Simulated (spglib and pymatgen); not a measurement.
## Sr5Cd3 in I4/mcm

```cif
data_Cd12Sr20
_chemical_formula_sum 'Sr20 Cd12'
_space_group_name_H-M_alt 'I4/mcm'
_space_group_IT_number 140
_space_group_name_Hall '-I 4 2c'
_cell_length_a 8.77162
_cell_length_b 8.77162
_cell_length_c 16.41355
_cell_angle_alpha 90.000
_cell_angle_beta 90.000
_cell_angle_gamma 90.000
loop_
_atom_site_label
_atom_site_type_symbol
_atom_site_symmetry_multiplicity
_atom_site_Wyckoff_symbol
_atom_site_fract_x
_atom_site_fract_y
_atom_site_fract_z
_atom_site_occupancy
Sr1 Sr 4 c 0.00000 0.00000 0.00000 1
Sr2 Sr 16 l 0.16916 0.33084 0.14678 1
Cd1 Cd 4 a 0.00000 0.00000 0.25000 1
Cd2 Cd 8 h 0.37870 0.12130 0.00000 1
```

Q: Do the factor-group analysis of the Γ-point phonons.

A: Point group 4/mmm, 16 atoms in the primitive cell, 48 modes. Γ = 3A1g + 3A2g + 2B1g + 3B2g + 5Eg + 2A1u + 5A2u + 3B1u + B2u + 8Eu. Acoustic: A2u + Eu. IR active: 4A2u + 7Eu. Raman active: 3A1g + 2B1g + 3B2g + 5Eg. Silent: 3A2g + 2A1u + 3B1u + B2u. (Labels as in phonopy's character tables, standard setting.)

Q: State what symmetry allows for the dielectric, piezoelectric and elastic tensors.

A: 
- Point group: 4/mmm
- Centre of inversion: yes
- Chiral (Sohncke) group: no
- Spontaneous polarisation: forbidden
- Dielectric tensor: 2 independent; non-zero ε11, ε22, ε33
- Piezoelectric tensor: all zero
- Elastic tensor: 6 independent; non-zero C11, C12, C13, C22, C23, C33, C44, C55, C66

(Cartesian frame: a along x, b in the xy plane; Voigt indices.)

The structure is the DFT-relaxed one (GGA, GGA+U or r2SCAN) of Materials Project entry mp-542484. Analysis: spglib and pymatgen, 0.01 Å.
